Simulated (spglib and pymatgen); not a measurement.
# MnCrP$_{2}$ structure problem

MnCrP$_{2}$: orthorhombic, a = 3.0105 Å, b = 5.9530 Å, c = 5.3104 Å, α = 90.00°, β = 90.00°, γ = 90.00°.

**Question.** Give the spacings of the planes (322) and (0 -1 2) and the angle between them.

**Answer.** d(322) = 0.895 Å, d(0 -1 2) = 2.425 Å, angle between normals 79.3°; both lie in the zone [2 -2 -1].

**Question.** Compute d for (100) and (010) and their interplanar angle.

**Answer.** d(100) = 3.011 Å, d(010) = 5.953 Å, angle between normals 90.0°; both lie in the zone [001].

**Question.** Give the spacings of the planes (2 3 -1) and (-1 0 2) and the angle between them.

**Answer.** d(2 3 -1) = 1.170 Å, d(-1 0 2) = 1.991 Å, angle between normals 132.8°; both lie in the zone [2 -1 1].

Coordinates from mp-1221673 of the Materials Project (computed, not measured). Worked out with spglib and pymatgen to 0.01 Å.
